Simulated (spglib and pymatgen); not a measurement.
Simulated powder pattern, Cu Kα, λ = 1.54184 Å (kinematic, ideal powder, no thermal factors, no anomalous dispersion; the 14 strongest lines at most, above 1 %, up to 2θ = 90°):

```tsv
2θ (°)	I/Imax (%)
21.05	28
30.72	41
31.52	73
31.86	65
32.22	100
33.79	46
34.11	66
34.89	71
36.24	37
38.42	54
39.43	35
41.39	34
48.61	39
57.98	28
```

Q: Pick the candidate that matches the pattern.
(A) ErPt, Pnma (No. 62), a = 6.8939 Å, b = 4.4887 Å, c = 5.4830 Å, α = β = γ = 90.00°
(B) Er3Pt, Pnma (No. 62), a = 6.9629 Å, b = 9.5040 Å, c = 6.3934 Å, α = β = γ = 90.00°
(C) K2Pt, Fm-3m (No. 225), a = b = c = 7.5629 Å, α = β = γ = 90.00°
(D) ErPt2, Fd-3m, origin choice 1 (No. 227), a = b = c = 7.6062 Å, α = β = γ = 90.00°

A: B, Er3Pt, Pnma (No. 62), a = 6.9629 Å, b = 9.5040 Å, c = 6.3934 Å, α = β = γ = 90.00°

Other candidates: ErPt, DFT-relaxed, Materials Project mp-1025444; K2Pt, DFT-relaxed, Materials Project mp-1062676; ErPt2, DFT-relaxed, Materials Project mp-480.

The structure is the DFT-relaxed one (GGA, GGA+U or r2SCAN) of Materials Project entry mp-1189835. (spglib and pymatgen; tolerance 0.01 Å.)
